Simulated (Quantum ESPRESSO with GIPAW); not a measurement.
# Mg3H2O4: reducing one 1H shielding tensor by hand

A GIPAW calculation (PBEsol, plane-wave PAW, Quantum ESPRESSO with GIPAW in a patched development version; no macroscopic shape term) gives this shielding tensor, in ppm and Cartesian axes, for one H site of Mg3H2O4 (atom 15; bound to O; site symmetry 3m):

```
     14.928        0.000        0.000
      0.000       14.928        0.000
      0.000        0.000       33.614
```

The cell is the P-3m1 form of a database entry, atoms relaxed, static and at 0 K.

Shifts follow from reference lines fitted to measured solids with this functional and these files. 1H: δ = (29.71 − σ) / 1.204, zero at TMS, fitted to 11 measured values, from Ca(BH4)2, Ca(OH)2, CsH2PO4, LiBH4, LiH, MgH2, NaH, NaOH and NH4H2PO4, with a scatter of 0.61 ppm r.m.s., with σ taken with the shape term of a sphere (8.7 ppm here). Kinds of site that fitted badly were split off after the misses were seen, so the scatter is that of the points kept.

**Task.** Find the isotropic shielding, the principal values, span and skew, and the reduced anisotropy and asymmetry, and turn them into shifts.

1. The isotropic value is a third of the trace: (14.928 + 14.928 + 33.614) / 3 = 21.16 ppm.

2. Line positions depend to first order on the symmetric part alone, (σ + σᵀ)/2, which here differs from the tensor by rounding at most. Less the isotropic value it is

```
     -6.229        0.000        0.000
      0.000       -6.229        0.000
      0.000        0.000       12.457
```

3. For this traceless matrix D, let p = tr(D²)/6 = 38.80 and q = det(D)/2 = 241.6. With φ = arccos(q / p^(3/2)) / 3 = 0.00°, the eigenvalues are 2√p cos(φ + 120°·m): 12.46, -6.23 and -6.23. So σ11 = 14.93, σ22 = 14.93 and σ33 = 33.61 ppm.

4. Span Ω = σ33 − σ11 = 18.69 ppm. Skew κ = 3(σ_iso − σ22)/Ω = 1.00.

5. In the Haeberlen order, zz is the value farthest from σ_iso (33.61), yy the nearest (14.93). The reduced anisotropy is σ_zz − σ_iso = 12.46 ppm and η = (σ_yy − σ_xx)/(σ_zz − σ_iso) = 0.00. η = 0 and κ = ±1 follow from the axis through the site.

6. On the shift scale δ = (29.71 − σ − 8.68) / 1.204: δ_iso = -0.10 ppm, δ11 = 5.07, δ22 = 5.07, δ33 = -10.45 ppm. From the shielding alone, a static powder pattern of a rigid site has its edges at δ11 and δ33 and its peak at δ22; dipolar couplings among these abundant spins would blur it. The line's scatter, 0.61 ppm, is the least error to expect on δ_iso. The slope was fitted to isotropic values, so its use on principal values is an assumption. The sphere's term is a rough estimate taken as isotropic; its anisotropy can move the principal values by a few ppm, most in hexagonal and trigonal cells, where this build's susceptibility is unreliable.

Wall times in the study that this comes from, which may hold more runs than are used here (PBEsol, Mg3H2O4, 18 atoms), all on 4 MPI ranks of Arm Neoverse V2, shared host:

| program | run | k-mesh | cutoff | wall time |
| --- | --- | --- | --- | --- |
| Quantum ESPRESSO's pw.x | SCF | 6×6×1 | 65 Ry | 62 s |
| Quantum ESPRESSO's pw.x | relaxation of atoms | 6×6×1 | 55 Ry | 6.2 min |
| Quantum ESPRESSO | SCF | 7×7×1 | 65 Ry | 72 s |
| Quantum ESPRESSO's gipaw.x | NMR shieldings | 7×7×1 | 65 Ry | 16 min |

Each time is that of one step. Some steps read the files of earlier runs, which need not all be listed here.

[Banner, clock, file and message-heading lines were taken out of the pw.x and gipaw.x logs.]

[Logs are printed without paths, hosts, clocks, repeated set-up lines and the standing remarks that a program may print on its own settings, such as how far it seeks lower states.]

[Hosts, paths, dates, database ids (printed as entryN), source tags and the programs' standing remarks are cut or masked in the printed files.]

[This study's Quantum ESPRESSO runs used a patched development version (8.0dev).]
